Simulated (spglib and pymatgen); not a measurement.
Simulated powder pattern, Cu Kα, λ = 1.54184 Å (kinematic, ideal powder, no thermal factors, no anomalous dispersion; the 14 strongest lines at most, above 1 %, up to 2θ = 90°):

```csv
2θ (°),I/Imax (%)
15.43,90
19.49,31
22.93,69
24.68,100
27.09,49
28.84,41
31.86,28
33.59,45
33.94,29
34.26,25
39.88,46
40.72,25
44.97,22
54.22,22
```

Task: To which candidate does the pattern belong?
A) BiSeClO3, P2₁2₁2₁ (No. 19), a = 6.4503 Å, b = 7.9321 Å, c = 8.6478 Å, α = β = γ = 90.00°
B) EuSeClO3, Pnma (No. 62), a = 7.3981 Å, b = 7.2134 Å, c = 9.1079 Å, α = β = γ = 90.00°
C) HoSeClO3, Pnma (No. 62), a = 7.2797 Å, b = 6.9893 Å, c = 8.8556 Å, α = β = γ = 90.00°
D) Co3Se4(ClO5)2, C2/m (No. 12), a = 7.5174 Å, b = 14.0631 Å, c = 5.9396 Å, α = γ = 90.00°, β = 108.19°

Result: B, EuSeClO3, Pnma (No. 62), a = 7.3981 Å, b = 7.2134 Å, c = 9.1079 Å, α = β = γ = 90.00°

Other candidates: HoSeClO3, DFT-relaxed, Materials Project mp-23587; Co3Se4(ClO5)2, DFT-relaxed, Materials Project mp-1105151; BiSeClO3, DFT-relaxed, Materials Project mp-556378.

Structure: Materials Project mp-639138, relaxed with DFT. Analysis: spglib and pymatgen, 0.01 Å.
